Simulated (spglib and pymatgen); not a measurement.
**Ho2Pt in Pnma**

```cif
data_Ho8Pt4
_chemical_formula_sum 'Ho8 Pt4'
_space_group_name_H-M_alt 'Pnma'
_space_group_IT_number 62
_space_group_name_Hall '-P 2ac 2n'
_cell_length_a 7.08069
_cell_length_b 4.73521
_cell_length_c 8.72288
_cell_angle_alpha 90.000
_cell_angle_beta 90.000
_cell_angle_gamma 90.000
loop_
_space_group_symop_operation_xyz
  'x, y, z'
  '-x, -y, -z'
  '-x+1/2, -y, z+1/2'
  'x+1/2, y, -z+1/2'
  'x+1/2, -y+1/2, -z+1/2'
  '-x+1/2, y+1/2, z+1/2'
  '-x, y+1/2, -z'
  'x, -y+1/2, z'
loop_
_atom_site_label
_atom_site_type_symbol
_atom_site_symmetry_multiplicity
_atom_site_Wyckoff_symbol
_atom_site_fract_x
_atom_site_fract_y
_atom_site_fract_z
_atom_site_occupancy
Ho1 Ho 4 c 0.14327 0.75000 0.08116 1
Ho2 Ho 4 c 0.49112 0.25000 0.16691 1
Pt1 Pt 4 c 0.24101 0.75000 0.40760 1
```

Decompose the zone-centre vibrations into irreducible representations and say which are IR or Raman active.

Point group mmm, 12 atoms in the primitive cell, 36 modes. Γ = 6Ag + 3B1g + 6B2g + 3B3g + 3Au + 6B1u + 3B2u + 6B3u. Acoustic: B1u + B2u + B3u. IR active: 5B1u + 2B2u + 5B3u. Raman active: 6Ag + 3B1g + 6B2g + 3B3g. Silent: 3Au. (Labels as in phonopy's character tables, standard setting.)

The structure is the DFT-relaxed one (GGA, GGA+U or r2SCAN) of Materials Project entry mp-1102104. By spglib and pymatgen, symprec 0.01 Å.
